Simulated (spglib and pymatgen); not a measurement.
Space group C2 (No. 5); a = 15.0866 Å, b = 6.4886 Å, c = 5.4721 Å, α = γ = 90.00°, β = 105.50°

```json
[
 {"atom": "Na", "site": "4c", "symmetry": "1", "x": "0.2694", "y": "0.4191", "z": "0.0178"},
 {"atom": "H", "site": "4c", "symmetry": "1", "x": "0.4089", "y": "0.0715", "z": "0.2412"},
 {"atom": "H", "site": "4c", "symmetry": "1", "x": "0.1036", "y": "0.5807", "z": "0.0536"},
 {"atom": "S", "site": "4c", "symmetry": "1", "x": "0.0241", "y": "0.0014", "z": "0.3455"},
 {"atom": "S", "site": "4c", "symmetry": "1", "x": "0.1341", "y": "0.2307", "z": "0.4179"},
 {"atom": "O", "site": "4c", "symmetry": "1", "x": "0.0916", "y": "0.4362", "z": "0.3859"},
 {"atom": "O", "site": "4c", "symmetry": "1", "x": "0.1791", "y": "0.1796", "z": "0.2186"},
 {"atom": "O", "site": "4c", "symmetry": "1", "x": "0.1914", "y": "0.1917", "z": "0.6762"},
 {"atom": "O", "site": "4c", "symmetry": "1", "x": "0.3707", "y": "0.1296", "z": "0.0829"}
]
```

**Question.** List the spots of the zero-order Laue zone for the beam along [011].

**Answer.** one of each Friedel pair, out to 0.58 1/Å (kinematic intensities, thin crystal, no double diffraction; above 0.5 % of the strongest):

```csv
hkl,g (1/Å),d (Å),I (%)
200,0.138,7.269,3.1
1 1 -1,0.240,4.171,12
1 -1 1,0.267,3.742,100
400,0.275,3.634,10
3 1 -1,0.285,3.505,91
3 -1 1,0.351,2.849,20
600,0.413,2.423,9.0
5 -1 1,0.461,2.167,22
2 2 -2,0.479,2.086,21
0 2 -2,0.489,2.046,6.6
7 1 -1,0.493,2.030,13
4 2 -2,0.509,1.966,7.7
2 -2 2,0.534,1.871,13
800,0.550,1.817,10
6 2 -2,0.571,1.753,42
7 -1 1,0.583,1.714,38
```

The structure is the DFT-relaxed one (GGA, GGA+U or r2SCAN) of Materials Project entry mp-1190311. By spglib and pymatgen, symprec 0.01 Å.
